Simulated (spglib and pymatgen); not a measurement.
Space group Ibam (No. 72); a = 6.285 Å, b = 6.704 Å, c = 5.240 Å, α = β = γ = 90.00°

```csv
atom,site,symmetry,x,y,z
Mg,8j,..m,0.3387,0.1722,0.0000
Cu,4a,222,0.0000,0.0000,0.2500
```

The cell is strained by -2 % along [010]; perpendicular directions and fractional coordinates are kept.

Q: Give the symmetry of the changed crystal and its independent sites.

A: Orthorhombic, point group mmm (order 8, from 8), Pearson symbol oI12. Geometry alone; nothing is said of energy. Sites in one of the equivalent settings:

Space group Ibam (No. 72); a = 6.285 Å, b = 6.570 Å, c = 5.240 Å, α = β = γ = 90.00°

```tsv
atom	site	symmetry	x	y	z
Mg	8j	..m	0.3387	0.1722	0.0000
Cu	4a	222	0.0000	0.0000	0.2500
```

The structure is the DFT-relaxed one (GGA, GGA+U or r2SCAN) of Materials Project entry mp-865014. Analysis: spglib and pymatgen, 0.01 Å.
